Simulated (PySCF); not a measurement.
Gas-phase reaction: 2 SiI₂ + 2 H = SiI₄ + SiH₂

Method: PySCF energies (xtb for GFN2) plus ideal-gas RRHO corrections (1 bar). † marks an energy on the PBE0/def2-TZVP geometry and frequencies; other levels use their own. MP2 freezes the core. Open shells (unrestricted): H (multiplicity 2); the rest are closed-shell singlets. GFN2 has no spin-polarisation term. I: scalar-relativistic def2 core potential, no spin-orbit coupling. MP2 isn't extrapolated to the basis-set limit.

PBE0/def2-TZVP gives ΔH°(298 K) = -438 kJ.

Question: What do HF/def2-TZVP†, GFN2-xTB, MP2/def2-SVP† give?

Answer: HF/def2-TZVP†: -376 kJ; GFN2-xTB: -515 kJ; MP2/def2-SVP†: -438 kJ. For scale, ΔH°(298 K) is -438 kJ at this level, -468 kJ at ωB97M-V/def2-TZVP†, and runs from -515 to -376 kJ over the 17 levels computed († marks an energy on the PBE0/def2-TZVP geometry).
